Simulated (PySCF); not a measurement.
Gas-phase reaction: 3 Si(OH)₄ + 3 Si ⇌ 6 H₂SiO + 2 O₃

Computed with PySCF and rigid-rotor harmonic-oscillator thermochemistry at 1 bar. † marks an energy on the PBE0/def2-TZVP geometry and frequencies; other levels use their own. CCSD(T) freezes the core. 6-31G* has spherical d functions here. Open shells (unrestricted): Si (multiplicity 3, electronic degeneracy 9); the rest are closed-shell singlets. Spin-orbit splitting is ignored; it lowers the true energy and changes the entropy of Si. B3LYP is the form with VWN-RPA correlation. H₂SiO: computed as isolated molecules; such fragments, hydroxides, amides, oligomers or adducts are transient or little studied in the gas. CCSD(T) isn't extrapolated to the basis-set limit; its ΔH°(298 K) is 2265.6 kJ in def2-SVP and 2380.3 kJ in def2-TZVPP. The harmonic model lacks anharmonicity and excited electronic states, which grow with temperature; levels with a mode under 35 cm⁻¹ are left out. Strong static correlation: O₃. Internal rotation in Si(OH)₄ is treated as a harmonic vibration of one conformer, which makes the entropy rough. Warning, large T1 diagnostic: H₂SiO, O₃ (CCSD(T)/def2-SVP†, CCSD(T)/def2-TZVPP†).

ΔH° and ΔS° at 298 K: B3LYP/6-31G* 2042 kJ, 397 J/K; CCSD(T)/def2-SVP† 2266 kJ, 392 J/K; CCSD(T)/def2-TZVPP† 2380 kJ, 392 J/K; HF/def2-TZVP† 3061 kJ, 392 J/K.

Q: With the heat capacities included, give log10 K (1 bar) at 500, 1000, 1200, 1600, 2000 K from B3LYP/6-31G*, CCSD(T)/def2-SVP†, CCSD(T)/def2-TZVPP†, HF/def2-TZVP†.

A: 
```
T (K)  B3LYP/6-31G*  CCSD(T)/def2-SVP†  CCSD(T)/def2-TZVPP†  HF/def2-TZVP†
-----  ------------  -----------------  -------------------  -------------
500          -193.0             -216.7               -228.7         -299.8
1000          -87.8              -99.9               -105.9         -141.4
1200          -70.5              -80.6                -85.6         -115.2
1600          -48.9              -56.6                -60.3          -82.6
2000          -36.1              -42.3                -45.3          -63.1
```
